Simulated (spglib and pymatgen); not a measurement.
```yaml
crystal:
  lattice:
    - [7.31669, 0.00000, 0.00000]
    - [0.00000, 7.31669, 0.00000]
    - [0.00000, 0.00000, 5.35563]
  atoms:
    - { symbol: Ni, position: [0.00000, 0.00000, 0.50000] }
    - { symbol: Ni, position: [0.18073, 0.50000, 0.75135] }
    - { symbol: Ni, position: [0.81927, 0.50000, 0.24865] }
    - { symbol: Ni, position: [0.50000, 0.18073, 0.75135] }
    - { symbol: Ni, position: [0.50000, 0.81927, 0.24865] }
    - { symbol: Ni, position: [0.81927, 0.50000, 0.75135] }
    - { symbol: Ni, position: [0.18073, 0.50000, 0.24865] }
    - { symbol: Ni, position: [0.50000, 0.81927, 0.75135] }
    - { symbol: Ni, position: [0.50000, 0.18073, 0.24865] }
    - { symbol: Bi, position: [0.00000, 0.00000, 0.00000] }
    - { symbol: Te, position: [0.50000, 0.50000, 0.50000] }
    - { symbol: S, position: [0.31510, 0.00000, 0.50000] }
    - { symbol: S, position: [0.68490, 0.00000, 0.50000] }
    - { symbol: S, position: [0.00000, 0.31510, 0.50000] }
    - { symbol: S, position: [0.00000, 0.68490, 0.50000] }
    - { symbol: S, position: [0.27151, 0.27151, 0.00000] }
    - { symbol: S, position: [0.72849, 0.72849, 0.00000] }
    - { symbol: S, position: [0.72849, 0.27151, 0.00000] }
    - { symbol: S, position: [0.27151, 0.72849, 0.00000] }
```

Task: Compute the reciprocal basis b1, b2, b3 (a_i·b_j = 2π δ_ij).

Result: rows in 1/Å:
```
0.8587  0.0000  0.0000
0.0000  0.8587  0.0000
0.0000  0.0000  1.1732
```

Zone volume 0.8652 Å⁻³.

Task: Reduce the Γ-centred 6×6×8 Monkhorst–Pack mesh by symmetry and time reversal: how many points are left?

Result: 50 of 288.

Structure: Materials Project mp-1189904, relaxed with DFT. (spglib and pymatgen; tolerance 0.01 Å.)
